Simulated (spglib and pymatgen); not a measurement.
Film: RbTbS2, R-3m, hexagonal axes (No. 166), a = b = 4.0800 Å, c = 22.9675 Å, α = β = 90.00°, γ = 120.00°.

Substrate: Al2O3, R-3c, hexagonal axes (No. 167), a = b = 4.8050 Å, c = 13.1162 Å, α = β = 90.00°, γ = 120.00°; face (001).

How well do low-index faces of RbTbS2 match Al2O3 (001)? Give a small common cell within about 3 % in length and 1 % in angle.

Several could match; the one computed here: lattice matching after Zur and McGill, cells up to 250 Å², about 3 % in length and 1 % in angle, strain as put on the film; geometry alone, chemistry at the interface ignored.

```csv
film face,film meshes,substrate meshes,area (Å²),side 1 (Å),side 2 (Å),angle (°),strain 1 (%),strain 2 (%)
(001),4,3,60.0,8.32,8.32,60.0,+2.0,+2.0
(100),none,–,–,–,–,–,–,–
(110),none,–,–,–,–,–,–,–
(012),6,10,200.0,8.32,24.03,90.0,+2.0,-0.0
```

Al2O3: The structure is the DFT-relaxed one (GGA, GGA+U or r2SCAN) of Materials Project entry mp-1143.

Coordinates from mp-9365 of the Materials Project (computed, not measured). (spglib and pymatgen; tolerance 0.01 Å.)
